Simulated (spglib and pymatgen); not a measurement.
## Pr7Ni3: a form to analyse

Space group P6₃mc (No. 186); a = 9.9560 Å, b = 9.9560 Å, c = 6.3964 Å, α = 90.00°, β = 90.00°, γ = 120.00°

```
atom  site  symmetry       x       y       z
----  ----  --------  ------  ------  ------
Pr      2b       3m.  0.3333  0.6667  0.4641
Pr      6c       .m.  0.1253  0.2507  0.2504
Pr      6c       .m.  0.5392  0.0783  0.4359
Ni      6c       .m.  0.3764  0.1882  0.1901
```

Question: List the strongest reflections for Cu Kα1 radiation (λ = 1.54056 Å).

Answer: Simulated powder pattern, Cu Kα1, λ = 1.54056 Å (kinematic, ideal powder, no thermal factors, no anomalous dispersion; the 30 strongest lines at most, above 1 %, up to 2θ = 90°):

```tsv
2θ (°)	I/Imax (%)	hkl
24.89	6.6	(2 0 -2 1)
27.34	18	(2 1 -3 0)
29.77	44	(1 0 -1 2)
30.77	100	(2 1 -3 1)
31.09	14	(3 0 -3 0)
33.27	7.4	(1 1 -2 2)
34.17	41	(3 0 -3 1)
34.90	39	(2 0 -2 2)
36.05	32	(2 2 -4 0)
39.44	8.4	(2 1 -3 2)
40.23	8.7	(3 1 -4 1)
42.24	6.7	(3 0 -3 2)
44.31	5.9	(4 0 -4 1)
47.54	10	(2 0 -2 3)
48.11	8.3	(3 2 -5 1)
50.52	7.1	(4 1 -5 1)
53.47	26	(3 0 -3 3)
54.50	24	(3 2 -5 2)
55.11	23	(5 0 -5 1)
55.32	16	(3 3 -6 0)
57.59	5.6	(0004)
66.19	6.0	(4 1 -5 3)
69.61	6.5	(5 2 -7 1)
69.86	5.7	(2 2 -4 4)
76.55	6.6	(3 2 -5 4)
80.61	8.6	(2 1 -3 5)
81.90	10	(6 2 -8 1)
83.31	7.2	(5 2 -7 3)
84.16	9.3	(5 3 -8 2)+(7 0 -7 2)
84.83	5.4	(7 1 -8 0)
```

Structure: Materials Project mp-1189469, relaxed with DFT. By spglib and pymatgen, symprec 0.01 Å.
